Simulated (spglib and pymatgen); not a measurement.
Simulated powder pattern, Cu Kα, λ = 1.54184 Å (kinematic, ideal powder, no thermal factors, no anomalous dispersion; the 14 strongest lines at most, above 1 %, up to 2θ = 90°):

```tsv
2θ (°)	I/Imax (%)
28.99	10
31.24	8.2
37.26	11
38.67	39
40.13	22
43.13	100
44.10	43
45.42	76
65.16	17
69.27	9.9
69.98	11
71.24	20
72.85	14
89.26	11
```

Question: Pick the candidate that matches the pattern.
A. V5Si3N, P6₃/mcm (No. 193), a = b = 7.0564 Å, c = 4.9383 Å, α = β = 90.00°, γ = 120.00°
B. Nb4V2Si5, Ibam (No. 72), a = 7.8757 Å, b = 16.4228 Å, c = 5.0006 Å, α = β = γ = 90.00°
C. V10Si6B, P-31m (No. 162), a = b = 7.1140 Å, c = 4.8264 Å, α = β = 90.00°, γ = 120.00°
D. ErVB4, Pbam (No. 55), a = 5.9917 Å, b = 11.5932 Å, c = 3.4128 Å, α = β = γ = 90.00°

Answer: C, V10Si6B, P-31m (No. 162), a = b = 7.1140 Å, c = 4.8264 Å, α = β = 90.00°, γ = 120.00°

Other candidates: V5Si3N, DFT-relaxed, Materials Project mp-1207841; Nb4V2Si5, DFT-relaxed, Materials Project mp-1191280; ErVB4, DFT-relaxed, Materials Project mp-10983.

Coordinates from mp-1216643 of the Materials Project (computed, not measured). Worked out with spglib and pymatgen to 0.01 Å.
